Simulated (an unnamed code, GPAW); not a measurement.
## STM contrast on Sc/Cu(110)

Aim: Tersoff-Hamann images of Sc/Cu(110) at several biases.

Program: GPAW 26.7.0 and the unnamed code. Level of theory: GPAW, PAW setups; slab in vacuum, in the first sound run; inputs show where later runs differ. Results are calculated unless marked as measured.

### 1. The starting structure

The cell holds 6 atoms: 5 Cu and 1 Sc. Its edges and angles: a = 3.610 Å, b = 2.553 Å, c = 23.712 Å, α = 90.0°, β = 90.0°, γ = 90.0°. Vacuum lies along c.

### 2. Relaxing the atoms

Forces are removed first; all later runs use this geometry. The lowest 3 atoms are held at bulk positions and keep their forces.

File run.py:

```python
import json
import numpy as np
from ase import Atoms
from ase.constraints import FixAtoms
from ase.optimize import BFGS
from gpaw import GPAW, PW

slab = Atoms(
    ['Cu', 'Cu', 'Cu', 'Cu', 'Cu', 'Sc'],
    positions=[
        [0.00000, 0.00000, 8.00000],
        [1.80500, 1.27633, 9.27633],
        [0.00000, 0.00000, 10.55266],
        [1.80500, 1.27633, 11.82898],
        [0.00000, 0.00000, 13.10531],
        [1.80500, 0.00000, 15.71246]],
    cell=[[3.61, 0.0, 0.0], [0.0, 2.55266, 0.0], [0.0, 0.0, 23.71246]],
    pbc=[True, True, False])

slab.calc = GPAW(mode=PW(400), xc='PBE', kpts={'size': (9, 12, 1), 'gamma': True},
                 occupations={'name': 'fermi-dirac', 'width': 0.1}, nbands='160%',
                 convergence={'density': 0.0001}, maxiter=200,
                 poissonsolver={'dipolelayer': 'xy'},
                 symmetry={'tolerance': 1e-3, 'extra_ids': [1, 1, 1, 0, 0, 0]}, txt='slab.txt')
result = {}
slab.set_constraint(FixAtoms([0, 1, 2]))
path = []
opt = BFGS(slab, maxstep=0.2)
opt.attach(lambda: path.append((slab.get_potential_energy(), slab.positions.tolist(), slab.get_forces().tolist())))
result['relaxed'] = bool(opt.run(fmax=0.05, steps=30))
result['path'] = path
energy = slab.get_potential_energy()
fermi = slab.calc.get_fermi_level()
v = slab.calc.get_electrostatic_potential().mean((0, 1)) - fermi
n = slab.calc.get_pseudo_density().mean((0, 1))
L = slab.cell[2, 2]
z = np.arange(len(v)) * L / len(v)
low, high = slab.positions[:, 2].min(), slab.positions[:, 2].max()
below, above = np.interp([low - 5.8, high + 5.8], z, v)
slopes = [np.interp(x, z, np.gradient(v, z)) for x in (low - 5.8, high + 5.8)]
eps = np.array([[slab.calc.get_eigenvalues(k, s) for k in range(len(slab.calc.get_ibz_k_points()))]
                for s in range(slab.calc.get_number_of_spins())]) - fermi
top, bottom = eps[eps < 0].max(), eps[eps > 0].min()
dipole = slab.get_dipole_moment()[2]
print(f'energy {energy:.4f} eV, Fermi level {fermi:.4f} eV, dipole {dipole:.5f} e A')
print(f'potential 5.8 A off the faces, from the Fermi level: lower {below:.4f} eV, upper {above:.4f} eV')
print(f'slope of the potential there: lower {slopes[0]:.5f}, upper {slopes[1]:.5f} eV/A')
print(f'nearest levels on the mesh: {top:.4f} and {bottom:.4f} eV')
print('magnetic moment', round(slab.get_magnetic_moment(), 3))
result.update(energy=energy, fermi=fermi, dipole=dipole, below=below, above=above, slopes=slopes, edges=[top, bottom],
              z=z.tolist(), v=v.tolist(), n=n.tolist(), positions=slab.positions.tolist(),
              forces=slab.get_forces(apply_constraint=False).tolist(), moments=slab.get_magnetic_moments().tolist())
json.dump(result, open('result.json', 'w'))
```

The run is started by

```console
OMP_NUM_THREADS=1 OPENBLAS_NUM_THREADS=1 python run.py
```

The program printed:

```text
Step          Energy          fmax
BFGS:    0      -19.687830        0.859894
BFGS:    1      -19.706617        0.862688
BFGS:    2      -19.951750        0.674896
BFGS:    3      -20.015619        0.616790
BFGS:    4      -20.026968        0.297437
BFGS:    5      -20.030260        0.326574
BFGS:    6      -20.051524        0.464938
BFGS:    7      -20.066966        0.375950
BFGS:    8      -20.085739        0.402195
BFGS:    9      -20.088243        0.365027
BFGS:   10      -20.099899        0.201056
BFGS:   11      -20.109273        0.195378
BFGS:   12      -20.118097        0.087917
BFGS:   13      -20.119782        0.026133
energy -20.0490 eV, Fermi level 0.4050 eV, dipole 0.03324 e A
potential 5.8 A off the faces, from the Fermi level: lower 4.3570 eV, upper 3.7008 eV
slope of the potential there: lower -0.00010, upper 0.00057 eV/A
nearest levels on the mesh: -0.0022 and 0.0060 eV
magnetic moment 0.0
```

Wall time 45 min (1 thread of Intel Xeon Platinum 8259CL at 2.50GHz (Skylake/Cascade Lake), shared host); peak memory 0.33 GiB.

Relaxation path:

```
step  energy less that of the first step (eV)  largest force (eV/Å)
   1                                   0.0000                0.8599
   2                                  -0.0188                0.8627
   3                                  -0.2638                0.6749
   4                                  -0.3278                0.6168
   5                                  -0.3391                0.2974
   6                                  -0.3424                0.3266
   7                                  -0.3637                0.4649
   8                                  -0.3792                0.3759
   9                                  -0.3977                0.4022
  10                                  -0.4002                0.3650
  11                                  -0.4115                0.2011
  12                                  -0.4206                0.1954
  13                                  -0.4292                0.0879
  14                                  -0.4310                0.0261
```

The atoms that moved most (Å):

```
atom     dx     dy      dz  length
 Sc6  0.000  0.000  -0.685   0.685
 Cu4  0.000  0.000   0.066   0.066
 Cu5  0.000  0.000   0.013   0.013
```

The relaxed structure:

```cif
data_structure
_symmetry_space_group_name_H-M 'P 1'
_symmetry_Int_Tables_number 1
_cell_length_a 3.6100
_cell_length_b 2.5527
_cell_length_c 23.7125
_cell_angle_alpha 90.000
_cell_angle_beta 90.000
_cell_angle_gamma 90.000
_cell_volume 218.51
loop_
_atom_site_label
_atom_site_type_symbol
_atom_site_fract_x
_atom_site_fract_y
_atom_site_fract_z
_atom_site_occupancy
Cu1 Cu 0.00000 0.00000 0.33738 1
Cu2 Cu 0.50000 0.50000 0.39120 1
Cu3 Cu 0.00000 0.00000 0.44503 1
Cu4 Cu 0.50000 0.50000 0.50165 1
Cu5 Cu 0.00000 0.00000 0.55324 1
Sc6 Sc 0.50000 0.00000 0.63374 1
```

Numbers from this step:

```
dipole along the normal                    : 0.03324 e·Å
levels nearest the Fermi level on the mesh : -0.002187, 0.005950 eV from the Fermi level
upper work function                        : 3.701 eV
lower work function                        : 4.357 eV
```

The electrostatic potential energy of an electron (without an applied field's), less the Fermi level, planar mean oscillates, so the rows of the table below give means over windows of 1.27 Å about each position, cut where the curve ends. Its maxima inside the range that stand out by 2 % of the span (Å: eV): 8.7: -5.08, 10.0: -5.29, 11.2: -4.40, 12.5: -5.98, 14.0: -1.57. Its minima: 8.0: -10.5, 9.3: -11.1, 10.6: -11.0, 11.9: -11.1, 13.1: -11.0, 15.0: -15.0.

Electrostatic potential energy of an electron (without an applied field's), less the Fermi level, planar mean against z; means over each step:

```
z (Å)  electrostatic potential energy of an electron (without an applied field's), less the Fermi level, planar mean (eV)
 0.64                                                                                                                4.31
 1.91                                                                                                                4.36
 3.17                                                                                                                4.36
 4.45                                                                                                                4.35
 5.71                                                                                                                4.24
 6.98                                                                                                                1.46
 8.26                                                                                                               -7.52
 9.53                                                                                                               -8.10
10.79                                                                                                               -7.72
12.06                                                                                                               -8.35
13.33                                                                                                               -6.92
14.61                                                                                                               -8.69
15.88                                                                                                               -3.61
17.15                                                                                                                2.99
18.42                                                                                                                3.65
19.69                                                                                                                3.70
20.96                                                                                                                3.70
22.23                                                                                                                3.70
23.50                                                                                                                3.74
```

The pseudo valence density, planar mean oscillates, so the rows of the table below give means over windows of 1.27 Å about each position, cut where the curve ends. Its maxima inside the range that stand out by 2 % of the span (Å: e/Å³): 8.0: 1.51, 9.3: 1.55, 10.6: 1.55, 11.9: 1.55, 13.1: 1.55, 15.0: 1.24. Its minima: 8.7: 0.465, 10.0: 0.461, 11.2: 0.416, 12.5: 0.497, 14.2: 0.214.

Pseudo valence density, planar mean against z; means over each step:

z (Å), pseudo valence density, planar mean (e/Å³) and a bar:
```
     3.17       0.00 
     4.45       0.00 
     5.71       0.00 
     6.98       0.14 ####
     8.26       0.91 #############################
     9.53       0.93 ##############################
    10.79       0.91 #############################
    12.06       0.95 ##############################
    13.33       0.85 ###########################
    14.61       0.66 #####################
    15.88       0.27 ########
    17.15       0.01 
    18.42       0.00 
    19.69       0.00
```

The relaxation lowered the energy of the cell by 0.431 eV (energies extrapolated to zero smearing; the optimiser's log prints free energies). The largest force left on a free atom is 0.026 eV/Å.

### 3. The slab's potential

With the geometry fixed, the planar mean of the potential gives the vacuum level on each side.

Edit run.py of step 2 so:

```diff
@@ -3,4 +3,3 @@
 from ase import Atoms
-from ase.constraints import FixAtoms
-from ase.optimize import BFGS
+from ase.dft.stm import STM
 from gpaw import GPAW, PW
@@ -13,5 +12,5 @@
         [0.00000, 0.00000, 10.55266],
-        [1.80500, 1.27633, 11.82898],
-        [0.00000, 0.00000, 13.10531],
-        [1.80500, 0.00000, 15.71246]],
+        [1.80500, 1.27633, 11.89530],
+        [-0.00000, -0.00000, 13.11875],
+        [1.80500, 0.00000, 15.02763]],
     cell=[[3.61, 0.0, 0.0], [0.0, 2.55266, 0.0], [0.0, 0.0, 23.71246]],
@@ -21,12 +20,6 @@
                  occupations={'name': 'fermi-dirac', 'width': 0.1}, nbands='160%',
-                 convergence={'density': 0.0001}, maxiter=200,
+                 convergence={'density': 1e-05}, maxiter=200,
                  poissonsolver={'dipolelayer': 'xy'},
-                 symmetry={'tolerance': 1e-3, 'extra_ids': [1, 1, 1, 0, 0, 0]}, txt='slab.txt')
+                 symmetry={'tolerance': 1e-3}, txt='slab.txt')
 result = {}
-slab.set_constraint(FixAtoms([0, 1, 2]))
-path = []
-opt = BFGS(slab, maxstep=0.2)
-opt.attach(lambda: path.append((slab.get_potential_energy(), slab.positions.tolist(), slab.get_forces().tolist())))
-result['relaxed'] = bool(opt.run(fmax=0.05, steps=30))
-result['path'] = path
 energy = slab.get_potential_energy()
@@ -52,2 +45,16 @@
               forces=slab.get_forces(apply_constraint=False).tolist(), moments=slab.get_magnetic_moments().tolist())
+
+# Images need the states of the whole zone, up to time reversal
+slab.calc = slab.calc.fixed_density(symmetry={'point_group': False}, txt='states.txt',
+                                    convergence={'bands': 'CBM+1.3'})
+stm = STM(slab)
+result['stm'] = []
+for bias in [-1.0, 1.0]:
+    height = high + 3.0
+    current = stm.get_averaged_current(bias, height)
+    x, y, h = stm.scan(bias, current)
+    i, f = divmod(height / L * stm.ldos.shape[2], 1)
+    I = abs((1 - f) * stm.ldos[:, :, int(i)] + f * stm.ldos[:, :, int(i) + 1])
+    print(f'bias {bias} V: mean current at 3.0 A {current:.4e}, corrugation {np.ptp(h):.4f} A')
+    result['stm'].append(dict(bias=bias, current=current, h=(h - high).tolist(), I=I.tolist()))
 json.dump(result, open('result.json', 'w'))
```

The program printed:

```text
energy -20.0490 eV, Fermi level 0.4053 eV, dipole 0.03343 e A
potential 5.8 A off the faces, from the Fermi level: lower 4.3566 eV, upper 3.6999 eV
slope of the potential there: lower -0.00012, upper 0.00060 eV/A
nearest levels on the mesh: -0.0022 and 0.0060 eV
magnetic moment 0.0
bias -1.0 V: mean current at 3.0 A 7.2324e-04, corrugation 0.1043 A
bias 1.0 V: mean current at 3.0 A 1.7447e-03, corrugation 0.0298 A
```

The job ended after 8.4 min (1 thread; peak memory 0.61 GiB).

Numbers from this step:

| Quantity | Value |
| --- | --- |
| dipole along the normal | 0.03343 e·Å |
| levels nearest the Fermi level on the mesh | -0.002167, 0.005979 eV from the Fermi level |
| upper work function | 3.700 eV |
| corrugation -1 | 0.1043 Å |
| corrugation 1 | 0.02981 Å |

The electrostatic potential energy of an electron (without an applied field's), less the Fermi level, planar mean oscillates, so the rows of the table below give means over windows of 1.27 Å about each position, cut where the curve ends. Its maxima inside the range that stand out by 2 % of the span (Å: eV): 8.7: -5.08, 10.0: -5.29, 11.2: -4.40, 12.5: -5.98, 14.0: -1.57. Its minima: 8.0: -10.5, 9.3: -11.1, 10.6: -11.0, 11.9: -11.1, 13.1: -11.0, 15.0: -15.0.

The electrostatic potential energy of an electron (without an applied field's), less the Fermi level, planar mean by z; means over each step:

z (Å), electrostatic potential energy of an electron (without an applied field's), less the Fermi level, planar mean (eV) and a bar from the least value:
```
     0.64        4.3 ##############################
     1.91        4.4 ##############################
     3.17        4.4 ##############################
     4.45        4.4 ##############################
     5.71        4.2 ##############################
     6.98        1.5 #######################
     8.26       -7.5 ###
     9.53       -8.1 #
    10.79       -7.7 ##
    12.06       -8.4 #
    13.33       -6.9 ####
    14.61       -8.7 
    15.88       -3.6 ############
    17.15        3.0 ###########################
    18.42        3.6 ############################
    19.69        3.7 ############################
    20.96        3.7 ############################
    22.23        3.7 ############################
    23.50        3.7 #############################
```

Table of pseudo valence density, planar mean by z:

z (Å), pseudo valence density, planar mean (e/Å³) and a bar from the least value:
```
     0.00       0.00 
     0.64       0.00 
     1.27       0.00 
     1.91       0.00 
     2.54       0.00 
     3.18       0.00 
     3.81       0.00 
     4.45       0.00 
     5.08       0.00 
     5.72       0.00 
     6.35       0.01 
     6.99       0.07 ##
     7.62       0.61 ##############
     8.26       1.02 ########################
     8.89       0.70 ################
     9.53       1.05 ########################
    10.16       0.69 ################
    10.80       1.06 #########################
    11.43       0.55 #############
    12.07       1.29 ##############################
    12.70       0.65 ###############
    13.34       1.11 ##########################
    13.97       0.22 #####
    14.61       0.58 #############
    15.24       0.99 #######################
    15.88       0.13 ###
    16.51       0.03 #
    17.15       0.01 
    17.78       0.00 
    18.42       0.00 
    19.05       0.00 
    19.69       0.00 
    20.32       0.00 
    20.96       0.00 
    21.60       0.00 
    22.23       0.00 
    22.87       0.00 
    23.50       0.00
```

Tip height over the top atom over a1 and a2. Sample bias -1 V, constant current at the mean current 3.0 Å over the top atom.

Values in Å, 12 rows by 16 columns, each cell a mean:
```
2.97 2.97 2.97 2.97 2.96 2.96 2.96 2.95 2.95 2.95 2.96 2.96 2.96 2.97 2.97 2.97
2.98 2.98 2.98 2.98 2.98 2.98 2.97 2.97 2.97 2.97 2.97 2.98 2.98 2.98 2.98 2.98
3.00 3.00 3.00 3.00 3.00 3.00 3.00 3.00 3.00 3.00 3.00 3.00 3.00 3.00 3.00 3.00
3.01 3.01 3.01 3.02 3.02 3.02 3.03 3.03 3.03 3.03 3.03 3.02 3.02 3.02 3.01 3.01
3.02 3.02 3.03 3.03 3.03 3.04 3.04 3.05 3.05 3.05 3.04 3.04 3.03 3.03 3.03 3.02
3.02 3.03 3.03 3.03 3.04 3.04 3.05 3.05 3.05 3.05 3.05 3.04 3.04 3.03 3.03 3.03
3.02 3.02 3.03 3.03 3.03 3.04 3.04 3.05 3.05 3.05 3.04 3.04 3.03 3.03 3.03 3.02
3.01 3.01 3.01 3.02 3.02 3.02 3.03 3.03 3.03 3.03 3.03 3.02 3.02 3.02 3.01 3.01
3.00 3.00 3.00 3.00 3.00 3.00 3.00 3.00 3.00 3.00 3.00 3.00 3.00 3.00 3.00 3.00
2.98 2.98 2.98 2.98 2.98 2.98 2.97 2.97 2.97 2.97 2.97 2.98 2.98 2.98 2.98 2.98
2.97 2.97 2.97 2.97 2.96 2.96 2.96 2.95 2.95 2.95 2.96 2.96 2.96 2.97 2.97 2.97
2.97 2.97 2.96 2.96 2.96 2.95 2.95 2.95 2.95 2.95 2.95 2.96 2.96 2.96 2.96 2.97
```
Columns: a1 from 0 to 0.944; rows upwards: a2 from 0 to 0.917.

Local density of states summed over the bias window over a1 and a2. Sample bias -1 V, constant height 3.0 Å over the top atom.

Values in units of 1e-4 arbitrary, 12 rows by 16 columns, each cell a mean:
```
6.9 6.9 6.9 6.8 6.8 6.7 6.7 6.6 6.6 6.6 6.7 6.7 6.8 6.8 6.9 6.9
7.0 7.0 7.0 7.0 7.0 6.9 6.9 6.9 6.9 6.9 6.9 6.9 7.0 7.0 7.0 7.0
7.2 7.2 7.2 7.2 7.2 7.2 7.3 7.3 7.3 7.3 7.3 7.2 7.2 7.2 7.2 7.2
7.4 7.4 7.4 7.5 7.5 7.6 7.6 7.6 7.6 7.6 7.6 7.5 7.5 7.5 7.4 7.4
7.5 7.5 7.6 7.6 7.7 7.8 7.8 7.9 7.9 7.9 7.8 7.8 7.7 7.6 7.6 7.5
7.5 7.6 7.6 7.7 7.8 7.8 7.9 8.0 8.0 8.0 7.9 7.8 7.7 7.7 7.6 7.6
7.5 7.5 7.6 7.6 7.7 7.8 7.8 7.9 7.9 7.9 7.8 7.8 7.7 7.6 7.6 7.5
7.4 7.4 7.4 7.5 7.5 7.6 7.6 7.6 7.6 7.6 7.6 7.5 7.5 7.5 7.4 7.4
7.2 7.2 7.2 7.2 7.2 7.2 7.3 7.3 7.3 7.3 7.3 7.2 7.2 7.2 7.2 7.2
7.0 7.0 7.0 7.0 7.0 6.9 6.9 6.9 6.9 6.9 6.9 6.9 7.0 7.0 7.0 7.0
6.9 6.9 6.9 6.8 6.8 6.7 6.7 6.6 6.6 6.6 6.7 6.7 6.8 6.8 6.9 6.9
6.8 6.8 6.8 6.8 6.7 6.7 6.6 6.6 6.5 6.6 6.6 6.7 6.7 6.8 6.8 6.8
```
Columns: a1 from 0 to 0.944; rows upwards: a2 from 0 to 0.917.

Tip height over the top atom over a1 and a2. Sample bias 1 V, constant current at the mean current 3.0 Å over the top atom.

Values in Å, 12 rows by 16 columns, each cell a mean:
```
2.994 2.993 2.993 2.993 2.993 2.992 2.992 2.992 2.993 2.992 2.992 2.992 2.994 2.993 2.993 2.993
2.996 2.995 2.994 2.994 2.996 2.995 2.995 2.996 2.997 2.996 2.995 2.995 2.995 2.994 2.994 2.995
2.995 2.995 2.996 2.998 3.000 3.001 3.003 3.004 3.005 3.004 3.003 3.001 2.999 2.998 2.995 2.995
2.993 2.995 2.998 3.001 3.005 3.008 3.011 3.013 3.013 3.013 3.010 3.008 3.004 3.001 2.998 2.994
2.991 2.994 3.000 3.005 3.009 3.013 3.016 3.018 3.019 3.018 3.016 3.012 3.008 3.004 2.999 2.994
2.990 2.994 3.001 3.006 3.010 3.014 3.018 3.020 3.020 3.020 3.018 3.013 3.009 3.005 3.000 2.994
2.991 2.994 3.000 3.005 3.009 3.013 3.016 3.018 3.019 3.018 3.016 3.012 3.008 3.004 2.999 2.994
2.993 2.995 2.998 3.001 3.005 3.008 3.011 3.013 3.013 3.013 3.010 3.008 3.004 3.001 2.998 2.994
2.995 2.995 2.996 2.998 3.000 3.001 3.003 3.004 3.005 3.004 3.003 3.001 2.999 2.998 2.995 2.995
2.996 2.995 2.994 2.994 2.996 2.995 2.995 2.996 2.997 2.996 2.995 2.995 2.995 2.994 2.994 2.995
2.994 2.993 2.993 2.993 2.993 2.992 2.992 2.992 2.993 2.992 2.992 2.992 2.994 2.993 2.993 2.993
2.993 2.993 2.993 2.994 2.993 2.992 2.990 2.991 2.991 2.991 2.990 2.992 2.994 2.994 2.992 2.993
```
Columns: a1 from 0 to 0.944; rows upwards: a2 from 0 to 0.917.

Local density of states summed over the bias window over a1 and a2. Sample bias 1 V, constant height 3.0 Å over the top atom.

Ten even steps from '0' (1.72 × 1e-3 arbitrary) to '9' (1.80 × 1e-3 arbitrary):
```
110110000000001101
111111111211111111
111223344444332211
012345667776654321
002456789998765420
002456899999865420
002456789998765420
012345667776654321
111223344444332211
111111111211111111
110110000000001101
000110000000001100
```
Columns: a1 from 0 to 0.944; rows upwards: a2 from 0 to 0.917.

Force by atom:

```
atom  x (eV/Å)  y (eV/Å)  z (eV/Å)   size
 Cu1     0.000     0.000     0.244  0.244
 Cu2     0.000     0.000    -0.287  0.287
 Cu3     0.000     0.000     0.026  0.026
 Cu4     0.000     0.000     0.026  0.026
 Cu5     0.000     0.000    -0.002  0.002
 Sc6     0.000     0.000    -0.011  0.011
```

The potential is flat to 6.0e-4 eV/Å where it is read, so the vacuum is wide enough.

(Continued in part 2 of 3.)

[Logs are printed without paths, hosts, clocks, repeated set-up lines and the standing remarks that a program may print on its own settings, such as how far it seeks lower states.]

[Hosts, paths, dates, database ids (printed as entryN), source tags and the programs' standing remarks are cut or masked in the printed files.]
